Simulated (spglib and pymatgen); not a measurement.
The cell below is in an arbitrary setting: basis, origin, orientation and order of atoms are not standard.

```
CELL_PARAMETERS angstrom
      4.43684     0.00000     0.00000
     -2.21842     1.28081    19.13275
     -2.21842    -1.28081    38.26550
ATOMIC_POSITIONS crystal
  Bi 0.16688 0.06700 0.03669
  Bi 0.28516 0.18527 0.15496
  Bi 0.04523 0.94535 0.91504
  Bi 0.40681 0.30692 0.27661
  I  0.79852 0.69864 0.66833
  I  0.65352 0.55363 0.52332
  Te 0.92100 0.82112 0.79081
  Te 0.53104 0.43116 0.40085
```

**Question.** What is the symmetry of this crystal? Give space group, standard cell and sites.

**Answer.** Trigonal, point group -3m, Pearson symbol hR8; the primitive cell holds 8 atoms. Sites, in one of the equivalent choices of origin:

Space group R-3m, hexagonal axes (No. 166); a = b = 4.4368 Å, c = 57.3983 Å, α = β = 90.00°, γ = 120.00°

```tsv
atom	site	symmetry	x	y	z
Bi	6c	3m	0.0000	0.0000	0.4409
Bi	6c	3m	0.0000	0.0000	0.3192
Te	6c	3m	0.0000	0.0000	0.1950
I	6c	3m	0.0000	0.0000	0.0725
```

Coordinates from mp-23435 of the Materials Project (computed, not measured). (spglib and pymatgen; tolerance 0.01 Å.)
